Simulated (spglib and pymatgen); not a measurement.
Space group Imma (No. 74); a = 5.908 Å, b = 10.479 Å, c = 8.236 Å, α = β = γ = 90.00°

```tsv
atom	site	symmetry	x	y	z
Ho	4e	mm2	0.0000	0.2500	0.3495
Al	4d	.2/m.	0.2500	0.2500	0.7500
B	8h	m..	0.0000	0.1426	0.6263
B	16j	1	0.2477	0.5797	0.0482
B	8h	m..	0.0000	0.1671	0.0344
B	16j	1	0.1627	0.0610	0.1622
B	8h	m..	0.0000	0.5901	0.1667
```

Primitive lattice vectors (Å):
```
-2.9540   5.2397   4.1182
 2.9540  -5.2397   4.1182
 2.9540   5.2397  -4.1182
```

Q: Compute the reciprocal basis b1, b2, b3 (a_i·b_j = 2π δ_ij).

A: rows in 1/Å:
```
0.0000  0.5996  0.7629
1.0635  0.0000  0.7629
1.0635  0.5996  0.0000
```

Zone volume 0.9729 Å⁻³.

Q: How many irreducible k-points remain of a Γ-centred 5×5×5 mesh, with time reversal?

A: 27 of 125.

Q: Which high-symmetry points and path would a band plot use?

A: This is not unique; one that fits is the path of Hinuma et al. (seekpath, lattice type oI3): Γ–X, X–F_0, Σ_0–Γ, Γ–Λ_0, G_0–X, Γ–R, R–W, W–S, S–Γ, Γ–T, T–W.

```
point       k1       k2       k3
-----  -------  -------  -------
Γ       0.0000   0.0000   0.0000
X       0.5000  -0.5000   0.5000
F_0     0.3295  -0.3295   0.6705
Σ_0    -0.3295   0.3295   0.3295
Λ_0     0.4044   0.4044  -0.4044
G_0     0.5956  -0.4044   0.4044
R       0.0000   0.5000   0.0000
W       0.2500   0.2500   0.2500
S       0.5000   0.0000   0.0000
T       0.0000   0.0000   0.5000
```

Structure: Materials Project mp-569726, relaxed with DFT. By spglib and pymatgen, symprec 0.01 Å.
